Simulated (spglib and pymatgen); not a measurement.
PtF₆: one structure

Space group Pnma (No. 62); a = 9.075 Å, b = 8.423 Å, c = 4.844 Å, α = β = γ = 90.00°

| atom | site | symmetry | x | y | z |
|---|---|---|---|---|---|
| Pt | 4c | .m. | 0.1261 | 0.2500 | 0.0867 |
| F | 4c | .m. | 0.0069 | 0.2500 | 0.7707 |
| F | 4c | .m. | 0.2452 | 0.2500 | 0.4033 |
| F | 8d | 1 | 0.0072 | 0.0922 | 0.2427 |
| F | 8d | 1 | 0.2458 | 0.0927 | 0.9323 |

Primitive lattice vectors (Å):
```
9.0753  0.0000  0.0000
0.0000  8.4228  0.0000
0.0000  0.0000  4.8444
```

**Question.** Compute the reciprocal basis b1, b2, b3 (a_i·b_j = 2π δ_ij).

**Answer.** rows in 1/Å:
```
0.6923  0.0000  0.0000
0.0000  0.7460  0.0000
0.0000  0.0000  1.2970
```

Zone volume 0.6699 Å⁻³.

**Question.** Reduce the Γ-centred 4×4×6 Monkhorst–Pack mesh by symmetry and time reversal: how many points are left?

**Answer.** 36 of 96.

Structure: Materials Project mp-505319, relaxed with DFT. Analysis: spglib and pymatgen, 0.01 Å.
